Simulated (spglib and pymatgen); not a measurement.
# TbMgNi: one structure

```yaml
crystal:
  lattice:
    - [1.81212, -8.86453, 0.00000]
    - [1.81212, 8.86453, 0.00000]
    - [0.00000, 0.00000, 3.94679]
  atoms:
    - { symbol: Tb, position: [0.58676, 0.41324, 0.75000] }
    - { symbol: Tb, position: [0.41324, 0.58676, 0.25000] }
    - { symbol: Mg, position: [0.79623, 0.20377, 0.75000] }
    - { symbol: Mg, position: [0.20377, 0.79623, 0.25000] }
    - { symbol: Ni, position: [0.95788, 0.04212, 0.75000] }
    - { symbol: Ni, position: [0.04212, 0.95788, 0.25000] }
```

Write the same structure as an XYZ file.


```xyz
6
Lattice="1.8121 -8.8645 0.0000 1.8121 8.8645 0.0000 0.0000 0.0000 3.9468" Properties=species:S:1:pos:R:3 pbc="T T T"
Tb     1.8121    -1.5382     2.9601
Tb     1.8121     1.5382     0.9867
Mg     1.8121    -5.2519     2.9601
Mg     1.8121     5.2519     0.9867
Ni     1.8121    -8.1178     2.9601
Ni     1.8121     8.1178     0.9867
```

Structure: Materials Project mp-1077298, relaxed with DFT. Analysis: spglib and pymatgen, 0.01 Å.
